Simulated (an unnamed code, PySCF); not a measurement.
This unnamed-code input computes a CCSD(T)/cc-pVDZ energy:

Input for the unnamed code:
```yaml
crystal:
  periodic: [false, false, false]
  atoms:
    - {symbol: B, position_ang: [-0.28913507, 0.24781066, 0.36912709]}
    - {symbol: F, position_ang: [-0.92344750, -0.54986262, -0.47887788]}
    - {symbol: O, position_ang: [1.02991167, 0.46492650, 0.35076032]}
    - {symbol: H, position_ang: [1.51740945, -0.00970168, -0.34181709]}
basis:
  gaussian:
    orbitals: cc-pVDZ
magnetization: {spin_polarized: true, initial_magnetization: 1}
correlation: {method: ccsd_t, electrons: outside_noble_gas}
```

Problem. Write an input for the same energy in PySCF and say what it gives.

Solution. 
```python
from pyscf import gto, scf, mp, cc as ccmod

mol = gto.M(
    atom='''
    B    -0.28913507    0.24781066    0.36912709
    F    -0.92344750   -0.54986262   -0.47887788
    O     1.02991167    0.46492650    0.35076032
    H     1.51740945   -0.00970168   -0.34181709
    ''',
    basis='cc-pvdz',
    charge=0,
    spin=1,
    verbose=4,
)

mf = scf.UHF(mol)
mf.conv_tol = 1e-10
mf.max_cycle = 100
mf.kernel()
mo, _, stable, _ = mf.stability(return_status=True)
if not stable:
    mf.kernel(mf.make_rdm1(mo, mf.mo_occ))
mp2 = mp.MP2(mf, frozen=3).run()
cc = ccmod.CCSD(mf, frozen=3)
cc.max_cycle = 100
cc.kernel()
et = cc.ccsd_t()
print(f'E(CCSD(T)) = {cc.e_tot + et:.9f}')
```
It gives -200.07917 Eh, and the unnamed code -200.07917 Eh, a difference of 0.00 mEh.

It need not be the lowest isomer of its formula.
